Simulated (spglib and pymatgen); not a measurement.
Space group C2/m (No. 12); a = 17.9034 Å, b = 4.1572 Å, c = 10.4012 Å, α = γ = 90.00°, β = 113.01°

```json
[
 {"atom": "Cs", "site": "2a", "symmetry": "2/m", "x": "0.0000", "y": "0.0000", "z": "0.0000"},
 {"atom": "Sc", "site": "4i", "symmetry": "m", "x": "0.2883", "y": "0.0000", "z": "0.3617"},
 {"atom": "Sc", "site": "2c", "symmetry": "2/m", "x": "0.5000", "y": "0.5000", "z": "0.5000"},
 {"atom": "Cu", "site": "4i", "symmetry": "m", "x": "0.2771", "y": "0.0000", "z": "0.0821"},
 {"atom": "Te", "site": "4i", "symmetry": "m", "x": "0.4285", "y": "0.0000", "z": "0.2902"},
 {"atom": "Te", "site": "4i", "symmetry": "m", "x": "0.1402", "y": "0.0000", "z": "0.4209"},
 {"atom": "Te", "site": "4i", "symmetry": "m", "x": "0.2027", "y": "0.5000", "z": "0.1458"}
]
```

Problem. What layers does a cut along (010) meet, and what is the surface unit cell?

Solution. Surface mesh 10.401 Å × 16.827 Å, angle 101.7°, area 171.40 Å². The stacking repeats (up to a lateral shift) every 2.079 Å. Layers (atoms within 0.1 Å grouped), per mesh:

```
layer  height (Å)           atoms  gap to next (Å)
-----  ----------  --------------  ---------------
1            0.00  Cs Cu2 Sc3 Te6             2.08
```

Coordinates from mp-607477 of the Materials Project (computed, not measured). By spglib and pymatgen, symprec 0.01 Å.
